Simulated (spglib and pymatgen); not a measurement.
Film: Er3(In2Co)2, P-6 (No. 174), a = b = 7.8163 Å, c = 3.5834 Å, α = β = 90.00°, γ = 120.00°.

Substrate: GaN, P6₃mc (No. 186), a = b = 3.1889 Å, c = 5.1924 Å, α = β = 90.00°, γ = 120.00°; face (110).

Q: Find a small coincidence cell for low-index faces of Er3(In2Co)2 on GaN (110), and its misfit.

A: This is not unique; one that fits is lattice matching after Zur and McGill, cells up to 250 Å², about 3 % in length and 1 % in angle, strain as put on the film; geometry alone, chemistry at the interface ignored.

```json
[
 {"film face": "(001)", "film meshes": "none", "substrate meshes": "–", "area (Å²)": "–", "side 1 (Å)": "–", "side 2 (Å)": "–", "angle (°)": "–", "strain 1 (%)": "–", "strain 2 (%)": "–"},
 {"film face": "(100)", "film meshes": "6", "substrate meshes": "6", "area (Å²)": "172.1", "side 1 (Å)": "11.05", "side 2 (Å)": "15.58", "angle (°)": "90.0", "strain 1 (%)": "+2.8", "strain 2 (%)": "-0.4"},
 {"film face": "(110)", "film meshes": "none", "substrate meshes": "–", "area (Å²)": "–", "side 1 (Å)": "–", "side 2 (Å)": "–", "angle (°)": "–", "strain 1 (%)": "–", "strain 2 (%)": "–"},
 {"film face": "(101)", "film meshes": "none", "substrate meshes": "–", "area (Å²)": "–", "side 1 (Å)": "–", "side 2 (Å)": "–", "angle (°)": "–", "strain 1 (%)": "–", "strain 2 (%)": "–"}
]
```

GaN: The structure is the DFT-relaxed one (GGA, GGA+U or r2SCAN) of Materials Project entry mp-804.

Structure: Materials Project mp-1205952, relaxed with DFT. Worked out with spglib and pymatgen to 0.01 Å.
